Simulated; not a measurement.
Subject: the energy of the free Cu(111) sheet (cell A) over Cu (fcc, Fm-3m). Reaction: 2 Cu (fcc) → cell A. Negative: the products are lower in energy. The value is per atom of the right-hand side.

Cell A: a sheet of composition Cu2 laid out as a (111) plane of Cu (fcc, Fm-3m), 2 atoms, hexagonal cell of 2.57 Å (5.7 Å²), symmetry P-3m1, 2.1 Å thick under 16 Å of vacuum, in-plane vectors held at the crystal's; planes from bottom to top: Cu × 2; all atoms within 0.5 Å of the crystal's sites, so no reconstruction; a model cell; spin state with PBE: run without spin, k-point mesh 21×21×1.
```
Cu
1.0
    2.56607     0.00000     0.00000
    1.28304     2.22228     0.00000
    0.00000     0.00000    18.09519
Cu
2
Cartesian
  2.56607   1.48152   8.01670
  0.00000   0.00000  10.07849
```

Reference: Cu (fcc, Fm-3m), 1 atom in the cell, a perfect crystal on lattice vectors that match the other cells'; spin state with PBE: run without spin, k-point mesh 21×21×22 on the run's own vectors.

Computed with an electronic-structure code (plane waves, PAW), its PAW set soft_1, cutoff 420 eV, 500 eV for r2SCAN. The structures are at rest with PBE, within the held lattices; other levels are single points on them. Neutral cells; Fermi-Dirac smearing of at most 0.10 eV in the solids, energies taken to zero width. The lattices are those relaxed with PBE or held as stated, so at other levels the solids can be strained, which adds to the spread. A dispersion term (D3(BJ), or D4 for r2SCAN) was computed beside these levels and is taken off wherever the name lacks it. No zero-point or thermal terms. Cell A has symmetry P-3m1 and got no random move, so less symmetric positions, which may lie lower, weren't tried.

**Question.** Predict the value from r2SCAN.

**Answer.** 561 meV/atom, for 2 Cu (fcc) → cell A.

**Question.** What do the other levels give, and how wide is the spread?

**Answer.** 
| Method | value (meV/atom) | less r2SCAN |
|---|---|---|
| PBE | 472 | -89 |

The levels span 89 meV/atom, from PBE (472) to r2SCAN (561).

The program is a code for electronic structure.
